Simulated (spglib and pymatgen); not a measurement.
## PtI4 structure problem

An unreduced description of a crystal follows.

```xyz
40
Lattice="0.0000 0.0000 15.9144 0.0000 13.3951 15.9144 -6.9337 13.3951 0.0000" Properties=species:S:1:pos:R:3 pbc="T T T"
I     -4.5011    16.3662    22.0171
I     -6.8266    25.2251    26.2489
I     -6.8279    18.5275    10.3345
I     -1.0342     2.0444    12.2514
I     -5.4809    23.1444    23.9962
I     -2.0140     9.7493    18.2295
I     -3.5594    13.3564    20.0755
I     -1.0342     2.9710     4.2942
I     -3.3597     6.5806     8.0196
I     -4.5011    15.4395    14.0599
I     -2.2196     9.6686    22.0171
I     -5.6865    23.0638    20.2086
I     -6.8279    13.2782     2.3773
I     -3.1613    11.7517    12.1183
I     -5.4809    22.0565    16.0390
I     -3.5594    18.4493    28.0327
I     -0.0926     5.0541    14.1929
I     -2.0140     8.6613    10.2723
I     -3.3611    18.5275    15.9768
I     -6.6282    25.1468    30.1073
I     -3.3597    11.8299    15.9768
I     -6.6282    20.0540    22.1501
I     -6.8266    19.9758    18.2917
I     -3.1613     6.6589     4.1611
I     -1.2399     3.0517     8.0818
I     -5.6865    22.1371    28.1658
I     -3.3611    13.2782    23.9340
I     -4.7068    15.3589    10.2723
I     -0.0926    13.3564    22.1501
I     -1.2399    15.3589    16.0390
I     -2.2196     8.7419    14.0599
I     -4.7068    16.4468    18.2295
Pt    -0.9702    10.2382    12.1863
Pt    -2.2836    14.8700    22.0822
Pt    -4.4371    21.5675    22.0822
Pt    -2.2836    16.9358    30.0394
Pt    -0.9702     8.1724    20.1435
Pt    -5.7505    16.9358    12.1863
Pt    -5.7505    14.8700    20.1435
Pt    -4.4371    10.2382    14.1250
```

Find the space group, the conventional cell and the occupied Wyckoff positions.

Orthorhombic, point group mmm, Pearson symbol oP40; the primitive cell holds 40 atoms. Sites, in one of the equivalent choices of origin:

Space group Pbca (No. 61); a = 6.9337 Å, b = 13.3951 Å, c = 15.9144 Å, α = β = γ = 90.00°

```
atom  site  symmetry       x       y       z
----  ----  --------  ------  ------  ------
Pt      8c         1  0.4053  0.3271  0.3109
I       8c         1  0.2213  0.4401  0.1848
I       8c         1  0.2499  0.4459  0.4273
I       8c         1  0.0855  0.2154  0.3068
I       8c         1  0.0558  0.2094  0.0688
```

The structure is the DFT-relaxed one (GGA, GGA+U or r2SCAN) of Materials Project entry mp-669496. By spglib and pymatgen, symprec 0.01 Å.
